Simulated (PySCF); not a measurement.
Gas-phase reaction: SiO + SiF₂ = SiOF₂ + Si

Computed with PySCF (xtb for GFN2) and rigid-rotor harmonic-oscillator thermochemistry at 1 bar. † marks an energy on the PBE0/def2-TZVP geometry and frequencies; other levels use their own. CCSD(T) freezes the core. 6-31G* has spherical d functions here. Open shells (unrestricted): Si (multiplicity 3, electronic degeneracy 9); the rest are closed-shell singlets. GFN2 has no spin-polarisation term. Spin-orbit splitting is ignored; it lowers the true energy and changes the entropy of Si. B3LYP is the form with VWN-RPA correlation. SiOF₂: computed as isolated molecules; such fragments, hydroxides, amides, oligomers or adducts are transient or little studied in the gas. CCSD(T) isn't extrapolated to the basis-set limit; its ΔH°(298 K) is 272.0 kJ in def2-SVP and 265.1 kJ in def2-TZVPP. The harmonic model lacks anharmonicity and excited electronic states, which grow with temperature; levels with a mode under 35 cm⁻¹ are left out. Warning, large T1 diagnostic: SiO (CCSD(T)/def2-TZVPP†).

ΔH° and ΔS° at 298 K: B3LYP/6-31G* 280 kJ, -22 J/K; B3LYP/def2-TZVP† 282 kJ, -23 J/K; BLYP/def2-TZVP† 298 kJ, -23 J/K; CCSD(T)/def2-TZVPP† 265 kJ, -23 J/K; GFN2-xTB 246 kJ, -20 J/K.

Q: With the heat capacities included, give log10 K (1 bar) at 600, 800, 1000, 1200, 2500 K from B3LYP/6-31G*, B3LYP/def2-TZVP†, BLYP/def2-TZVP†, CCSD(T)/def2-TZVPP†, GFN2-xTB.

A: 
```tsv
T (K)	B3LYP/6-31G*	B3LYP/def2-TZVP†	BLYP/def2-TZVP†	CCSD(T)/def2-TZVPP†	GFN2-xTB
600	-25.5	-25.7	-27.1	-24.2	-22.4
800	-19.3	-19.5	-20.6	-18.4	-17.0
1000	-15.6	-15.8	-16.6	-14.9	-13.7
1200	-13.2	-13.3	-14.0	-12.5	-11.5
2500	-6.6	-6.7	-7.0	-6.3	-5.7
```
